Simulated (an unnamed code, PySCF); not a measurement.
Reaction (SMILES): CCC(=O)O → [CH2]C + O=[C]O (the C-C bond at the site shown breaks; other sites are not compared here)
Each molecule is optimised on its own at B3LYP-D3(BJ)/def2-TZVP (unnamed code), one conformer each, not searched for the lowest.

Property: bond dissociation energy (enthalpy at 298 K, with B3LYP-D3(BJ) rigid-rotor harmonic-oscillator terms from PySCF), in kJ/mol. Valence correlation only, unless marked. Open shells are spin-unrestricted. No spin-orbit coupling. No relativistic terms. CBS marks a two-point X^-3 extrapolation of the correlation energy; Hartree-Fock from the larger set. The bracket is a focal-point correction in the basis named.

```csv
level,program,bond dissociation energy (kJ/mol)
HF/STO-3G,unnamed code,338.9
HF/cc-pVDZ,unnamed code,293.3
HF/cc-pwCVTZ,unnamed code,287.3
BLYP/def2-TZVPD,unnamed code,341.1
revPBE-D4/def2-TZVPD,unnamed code + dftd4,367.0
B3LYP-D4/def2-TZVPD,unnamed code + dftd4,369.8
B3LYP/def2-TZVPD,unnamed code,357.8
PBE0-D4/def2-TZVP,unnamed code + dftd4,383.9
HSE06-D3(BJ)/def2-TZVPD,unnamed code + dftd3,382.0
HSE06/def2-TZVPD,unnamed code,377.1
LC-wPBE/def2-TZVPD,unnamed code,378.7
wB97M-V/def2-TZVPD,unnamed code,397.2
wB97X-V/def2-TZVPD,unnamed code,395.6
B2PLYP-D4/def2-TZVPD,unnamed code + dftd4,379.2
MP2/STO-3G,unnamed code,378.1
MP2/6-31G*,unnamed code,404.6
MP2/aug-cc-pVDZ,unnamed code,404.4
SCS-MP2/STO-3G,unnamed code,388.5
CCSD/6-31G*,unnamed code,383.8
CCSD(T) with core electrons/cc-pwCVTZ,unnamed code,390.9
"RI-MP2/CBS(aug-cc-pVTZ,aug-cc-pVQZ)+[CCSD(T)-MP2]/aug-cc-pVTZ",unnamed code,398.1
```
